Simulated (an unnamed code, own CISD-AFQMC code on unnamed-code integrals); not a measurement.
H4GeSi, SMILES `[SiH3][GeH]` (lower singlet) (charge 0, multiplicity 1). This singlet lies 0.65 eV below the relaxed triplet at the level frozen-core CCSD(T)/cc-pVTZ // PBE0-D3(BJ)/def2-TZVP (unnamed code).

Cartesian coordinates (Å):
SMILES: [SiH3][GeH]
```xyz
6

Si    -0.6005    -0.0808    -0.1119
Ge     1.6897    -0.9358    -0.3072
H     -0.8603     0.3048     1.3072
H     -1.6536    -1.0518    -0.5191
H     -0.7557     1.1417    -0.9545
H      2.1823     0.4871     0.2213
```
Charge 0, multiplicity 1.

Frozen-core energies in cc-pVDZ from the unnamed code at a geometry from PBE0-D3(BJ)/def2-TZVP; the HF reference has <S^2> = 0.00 (restricted, and unstable towards unrestricted orbitals) and the T1 diagnostic is 0.011.

```
level                                                                             energy (Ha)  difference from CCSDT(Q) (mHa)
--------------------------------------------------------------------------------  -----------  ------------------------------
HF                                                                                -2366.54468                          254.29
MP2                                                                               -2366.74485                           54.12
CCSD                                                                              -2366.79082                            8.15
CCSD(T)                                                                           -2366.79764                            1.33
CCSDT                                                                             -2366.79870                            0.27
phaseless AFQMC, CISD trial (own CISD-AFQMC code on the unnamed code integrals; ±0.14 mHa)  -2366.79866                            0.31
CCSDT(Q)                                                                          -2366.79897                            0.00
```
